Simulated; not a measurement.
# Step by step: formation energy of the neutral V_O in SrNbO3 (cubic perovskite, Pm-3m)

Consider the formation energy of the neutral V_O in SrNbO3 (cubic perovskite, Pm-3m). Reaction: 8 SrNbO3 (cubic perovskite) → cell A + 1/2 O2 (gas).

A: a supercell of 40 sites of SrNbO3 (cubic perovskite, Pm-3m) with one empty O site amid 2 Nb; the host is a cell whose start was taken from, or built on, an entry of a structure database, and that this text hasn't matched to a measured one; partly filled levels (a metallic host or states in the gap) with PBE; spin state with PBE: run without spin.

Method: PAW, neutral cells at 0 K with nuclei at rest, on structures from PBE. The program runs with its default PAW set. Other levels take these structures. The lattices are those relaxed with PBE, so at other levels the solids can be strained, which adds to the spread. Larger cells are relaxed from a start prepared with the learned potential CHGNet, on a coarser mesh till forces fall under 0.03 eV/Å, which some starts already meet. A dispersion term (D3(BJ), or D4 for r2SCAN) was computed beside these levels and is taken off wherever the name lacks it. The PAW files were made for PBE and serve at the other functionals too. Space groups of crystals are read within 0.01 Å. The d electrons get no Hubbard U. Mesh and cell size may move defect energies by 0.1 eV or more. The value holds for the reservoirs listed; other chemical potentials shift it. Cell A has symmetry P4/mmm within 0.02 Å and got no random move, so less symmetric positions, which may lie lower, weren't tried. The ideal host is held by its symmetry; this phase can be unstable at 0 K, and cells of lower symmetry may take up part of its distortion.

Total energies of the cells in eV, at zero smearing width. They compare only within one column; the weights balance every element.

```csv
cell,atoms,weight,r2SCAN,PBEsol
A: SrNbO3:V_O,39,+1,-78084.49158,-76852.28568
SrNbO3 (cubic perovskite),40,−1,-78657.08069,-77416.87106
O2 (gas),2,+1/2,-1131.96020,-1116.56354
```

r2SCAN: (-78084.49158) − (-78657.08069) + 1/2 × (-1131.96020) = 6.609 eV.

PBEsol: (-76852.28568) − (-77416.87106) + 1/2 × (-1116.56354) = 6.304 eV.
